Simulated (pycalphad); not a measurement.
CALPHAD calculation (pycalphad, COST 507 light-alloy database (1999)), 1 atm. The database dates from 1999; later assessments differ in places, in temperatures and in the compounds included. Amounts are mole fractions of atoms. Kinetics are ignored, which matters at the lower temperatures.

### Question
Give the equilibrium state of Ti-60.59Nb (wt.%) at 600 K.

### Answer
hcp, fraction 0.547, with 0.79 Nb wt.%; bcc, fraction 0.453, with 98.5 Nb wt.%.

### Question
Give the equilibrium state of Ti-60.59Nb (wt.%) at 2200 K.

### Answer
```
T = 2200.00 K, P = 101325 Pa, N = 1 mol of atoms
G = -154687 J/mol, H = 72397 J/mol, S = 103.22 J/(mol K)  (SER reference)
chemical potentials (J/mol): Ti -153414, Nb -156293
phase             fraction      x(Ti)      x(Nb)
BCC_A2              0.6298     0.5077     0.4923
LIQUID              0.3702     0.6436     0.3564
```

BCC_A2 is bcc.
